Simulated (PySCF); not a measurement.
Gas-phase reaction: 2 P + O2 → 2 PO

Energies from PySCF, thermal terms from the rigid-rotor harmonic-oscillator model, ideal gas at 1 bar. The comparison is the NASA 1993 polynomial table, which mixes measured and estimated data. † marks an energy on the PBE0/def2-TZVP geometry and frequencies; other levels use their own. CCSD(T) freezes the core. 6-31G* has spherical d functions here. Open shells (unrestricted): P (multiplicity 4), O2 (multiplicity 3), PO (multiplicity 2, electronic degeneracy 4). Spin-orbit splitting is ignored; it lowers the true energy and changes the entropy of PO. B3LYP is the form with VWN-RPA correlation. CCSD(T) isn't extrapolated to the basis-set limit; its ΔH°(298 K) is -497.9 kJ in def2-SVP and -631.3 kJ in def2-TZVPP. The harmonic model lacks anharmonicity and excited electronic states, which grow with temperature; levels with a mode under 35 cm⁻¹ are left out. The table's entry may be an old estimate for PO (not checked at source).

ΔH° and ΔS° at 298 K: table -692 kJ, -86 J/K; B3LYP/6-31G* -592 kJ, -83 J/K; CCSD(T)/def2-SVP† -498 kJ, -84 J/K; CCSD(T)/def2-TZVPP† -631 kJ, -84 J/K; HF/def2-TZVP† -363 kJ, -84 J/K.

Problem. With the heat capacities included, give log10 K at 500, 600, 800, 1200, 2000 K for each.

Solution. 
```json
[
 {"T (K)": "500", "table": "67.8", "B3LYP/6-31G*": "57.4", "CCSD(T)/def2-SVP†": "47.6", "CCSD(T)/def2-TZVPP†": "61.5", "HF/def2-TZVP†": "33.5"},
 {"T (K)": "600", "table": "55.7", "B3LYP/6-31G*": "47.1", "CCSD(T)/def2-SVP†": "38.9", "CCSD(T)/def2-TZVPP†": "50.5", "HF/def2-TZVP†": "27.1"},
 {"T (K)": "800", "table": "40.6", "B3LYP/6-31G*": "34.1", "CCSD(T)/def2-SVP†": "28.0", "CCSD(T)/def2-TZVPP†": "36.7", "HF/def2-TZVP†": "19.2"},
 {"T (K)": "1200", "table": "25.4", "B3LYP/6-31G*": "21.1", "CCSD(T)/def2-SVP†": "17.0", "CCSD(T)/def2-TZVPP†": "22.8", "HF/def2-TZVP†": "11.2"},
 {"T (K)": "2000", "table": "13.3", "B3LYP/6-31G*": "10.7", "CCSD(T)/def2-SVP†": "8.2", "CCSD(T)/def2-TZVPP†": "11.7", "HF/def2-TZVP†": "4.7"}
]
```
Ten kJ in ΔG° is worth 1.04 decades in K at 500 K and 0.26 at 2000 K. Holding ΔH° and ΔS° at their 298 K values would give 13.6 (table), 11.1 (B3LYP/6-31G*), 8.6 (CCSD(T)/def2-SVP†) at 2000 K.
